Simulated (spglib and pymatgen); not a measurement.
# MnGaNi structure problem

Here is the system:

```
MnGaNi
1.0
    4.12874     0.00000     0.00000
   -2.06437     3.57559     0.00000
    0.00000     0.00000     5.16619
Mn Ga Ni
2 2 2
Direct
  0.00000   0.00000   0.00000
  0.00000   0.00000   0.50000
  0.33333   0.66667   0.25000
  0.66667   0.33333   0.75000
  0.33333   0.66667   0.75000
  0.66667   0.33333   0.25000
```

Find the space group, the conventional cell and the occupied Wyckoff positions.

Hexagonal, point group 6/mmm, Pearson symbol hP6; the primitive cell holds 6 atoms. Sites, in one of the equivalent choices of origin:

Space group P6₃/mmc (No. 194); a = 4.129 Å, b = 4.129 Å, c = 5.166 Å, α = 90.00°, β = 90.00°, γ = 120.00°

```csv
atom,site,symmetry,x,y,z
Mn,2a,-3m.,0.0000,0.0000,0.0000
Ga,2c,-6m2,0.3333,0.6667,0.2500
Ni,2d,-6m2,0.6667,0.3333,0.2500
```

Structure: Materials Project mp-1210773, relaxed with DFT. Worked out with spglib and pymatgen to 0.01 Å.
